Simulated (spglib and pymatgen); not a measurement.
```cif
data_Cd6Pt2
_chemical_formula_sum 'Cd6 Pt2'
_space_group_name_H-M_alt 'I4/mmm'
_space_group_IT_number 139
_space_group_name_Hall '-I 4 2'
_cell_length_a 4.15200
_cell_length_b 4.15200
_cell_length_c 8.63136
_cell_angle_alpha 90.000
_cell_angle_beta 90.000
_cell_angle_gamma 90.000
loop_
_atom_site_label
_atom_site_type_symbol
_atom_site_symmetry_multiplicity
_atom_site_Wyckoff_symbol
_atom_site_fract_x
_atom_site_fract_y
_atom_site_fract_z
_atom_site_occupancy
Cd1 Cd 4 d 0.00000 0.50000 0.25000 1
Cd2 Cd 2 b 0.00000 0.00000 0.50000 1
Pt1 Pt 2 a 0.00000 0.00000 0.00000 1
```

Q: What layers does a cut along (110) meet, and what is the surface unit cell?

A: Surface mesh 5.220 Å × 5.220 Å, angle 111.5°, area 25.34 Å². The stacking repeats (up to a lateral shift) every 2.936 Å. Layers (atoms within 0.1 Å grouped), per mesh:

```csv
layer,height (Å),atoms,gap to next (Å)
1,0.00,Cd2,1.47
2,1.47,Cd Pt,1.47
```

Coordinates from mp-1183641 of the Materials Project (computed, not measured). (spglib and pymatgen; tolerance 0.01 Å.)
